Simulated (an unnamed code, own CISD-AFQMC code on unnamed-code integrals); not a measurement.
C2HClSi, SMILES `C#C[Si]Cl` (lower singlet) (charge 0, multiplicity 1). This singlet lies 1.69 eV below the relaxed triplet at the level B3LYP/cc-pVTZ // PBE0-D3(BJ)/def2-TZVP (unnamed code).

Cartesian coordinates (Å):
```xyz
5

C     -1.3629     0.1625    -0.0219
C     -0.2501    -0.1807    -0.3577
Si     1.2984    -0.9449    -0.9965
Cl     2.6490     0.4817    -0.3024
H     -2.3344     0.4813     0.2828
```
Charge 0, spin multiplicity 1.

Frozen-core correlation energies in cc-pVDZ at a geometry from PBE0-D3(BJ)/def2-TZVP, on an HF energy of -824.71009 Ha (<S^2> = 0.00, restricted and unstable towards unrestricted orbitals). Wave-function levels are from the unnamed code, the walk from an own CISD-AFQMC code on the unnamed code integrals (time step 0.005/Ha, trial state from CCSD amplitudes, largest double 0.08).

```json
[
 {"level": "MP2", "correlation energy (mHa)": "-455.6"},
 {"level": "CCSD", "correlation energy (mHa)": "-489.4"},
 {"level": "CCSD(T)", "correlation energy (mHa)": "-508.8"}
]
```

What correlation energy does phaseless AFQMC give, and where does it lie among these levels?

-510.9 ± 0.4 mHa (one standard error). AFQMC minus each level: MP2 -55.3 mHa, CCSD -21.5 mHa, CCSD(T) -2.1 mHa.
